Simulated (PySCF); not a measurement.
Gas-phase reaction: PbI4 + 3 Cl2 ⇌ PbCl2 + 4 ICl

Energies from PySCF, thermal terms from the rigid-rotor harmonic-oscillator model, ideal gas at 1 bar. † marks an energy on the PBE0/def2-TZVP geometry and frequencies. All species are closed-shell singlets. I, Pb: scalar-relativistic def2 core potential, no spin-orbit coupling.

PBE0/def2-SVP† gives ΔH°(298 K) = -105 kJ.

**Question.** What do HF/def2-TZVP†, BLYP/def2-TZVP†, M06-2X/def2-TZVP† give?

**Answer.** HF/def2-TZVP†: -147 kJ; BLYP/def2-TZVP†: -154 kJ; M06-2X/def2-TZVP†: -108 kJ. For scale, ΔH°(298 K) is -105 kJ at this level, -107 kJ at ωB97M-V/def2-TZVP†, and runs from -154 to -49 kJ over the 15 levels computed.
